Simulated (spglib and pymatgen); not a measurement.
Space group I-43d (No. 220); a = 9.706 Å, b = 9.706 Å, c = 9.706 Å, α = 90.00°, β = 90.00°, γ = 90.00°

| atom | site | symmetry | x | y | z |
|---|---|---|---|---|---|
| La | 12a | -4.. | 0.0000 | 0.2500 | 0.3750 |
| Te | 16c | .3. | 0.0750 | 0.0750 | 0.0750 |

In the conventional cell, repeated periodically, the La atom at (0.0000, 0.2500, 0.3750) of the first cell is replaced by Sc; no atom relaxes.

Which space group has the crystal after this change?

Tetragonal, point group -4 (order 4, from 24), Pearson symbol tP28. Geometry alone; nothing is said of energy. Sites in one of the equivalent settings:

Space group P-4 (No. 81); a = b = c = 9.7057 Å, α = β = γ = 90.00°

| atom | site | symmetry | x | y | z |
|---|---|---|---|---|---|
| La | 2g | 2.. | 0.0000 | 0.5000 | 0.2500 |
| Sc | 1c | -4.. | 0.5000 | 0.5000 | 0.0000 |
| La | 4h | 1 | 0.3750 | 0.7500 | 0.3750 |
| La | 4h | 1 | 0.2500 | 0.1250 | 0.1250 |
| Te | 4h | 1 | 0.5750 | 0.1750 | 0.0500 |
| Te | 4h | 1 | 0.3250 | 0.0750 | 0.4500 |
| Te | 4h | 1 | 0.3250 | 0.4250 | 0.3000 |
| Te | 4h | 1 | 0.1750 | 0.0750 | 0.8000 |
| La | 1b | -4.. | 0.0000 | 0.0000 | 0.5000 |

Coordinates from mp-879 of the Materials Project (computed, not measured). Analysis: spglib and pymatgen, 0.01 Å.
